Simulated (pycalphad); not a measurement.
**Effect of Al content in Sn-Al**

CALPHAD calculation (pycalphad, COST 507 light-alloy database (1999)), 1 atm. The data set is of 1999 and partly superseded. Amounts are mole fractions of atoms.

| alloy | liquidus (K) | first solid | solidus (K) | phases at 450 K |
|---|---|---|---|---|
| Sn-10.65Al (at.%) | 663 | FCC_A1 | 502 | BCT_A5 0.90, FCC_A1 0.10 |
| Sn-21.3Al (at.%) | 745 | FCC_A1 | 502 | BCT_A5 0.79, FCC_A1 0.21 |
| Sn-42.6Al (at.%) | 829 | FCC_A1 | 502 | BCT_A5 0.58, FCC_A1 0.42 |
| Sn-63.9Al (at.%) | 860 | FCC_A1 | 502 | FCC_A1 0.64, BCT_A5 0.36 |
| Sn-85.2Al (at.%) | 877 | FCC_A1 | 502 | FCC_A1 0.85, BCT_A5 0.15 |

FCC_A1 is fcc; BCT_A5 is bct (Sn).
